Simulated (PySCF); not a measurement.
Gas-phase reaction: NbF₅ + 5 Cl₂ ⇌ NbCl₅ + 5 ClF

Energies from PySCF (xtb for GFN2), thermal terms from the rigid-rotor harmonic-oscillator model, ideal gas at 1 bar. † marks an energy on the PBE0/def2-TZVP geometry and frequencies; other levels use their own. MP2 and CCSD(T) freeze the core. All species are closed-shell singlets. B3LYP is the form with VWN-RPA correlation. Nb: scalar-relativistic def2 core potential, no spin-orbit coupling. MP2 isn't extrapolated to the basis-set limit; its ΔH°(298 K) is 718.5 kJ in def2-SVP and 718.4 kJ in def2-TZVPP. CCSD(T) isn't extrapolated to the basis-set limit. The harmonic model lacks anharmonicity and excited electronic states, which grow with temperature; levels with a mode under 35 cm⁻¹ are left out. Soft modes under 120 cm⁻¹ make the harmonic entropy rough for NbF₅, NbCl₅. Warning, large T1 diagnostic: NbCl₅, NbF₅ (CCSD(T)/def2-SVP†).

| level | ΔE electronic, kJ | ΔH°(298 K), kJ | ΔS°(298 K), J/K | ΔG°(2000 K), kJ |
|---|---|---|---|---|
| B3LYP/def2-TZVP† | 745 | 743 | 31 | 678 |
| CCSD(T)/def2-SVP† | 726 | 724 | 31 | 658 |
| GFN2-xTB | 507 | 506 | 40 | 423 |
| M06-2X/def2-TZVP† | 723 | 721 | 31 | 655 |
| MP2/def2-TZVPP† | 720 | 718 | 31 | 653 |
| PBE/def2-SVP | 753 | 751 | 29 | 688 |
| PBE0/def2-QZVP† | 750 | 749 | 31 | 683 |
| PBE0/def2-SVP† | 752 | 751 | 31 | 685 |
| PBE0/def2-TZVP | 736 | 735 | 31 | 669 |
| LDA/def2-TZVP† | 720 | 718 | 31 | 652 |
| ωB97X-V/def2-TZVP† | 752 | 751 | 31 | 685 |
ΔH° is lowest at GFN2-xTB and highest at PBE/def2-SVP. No reference value is set beside these.
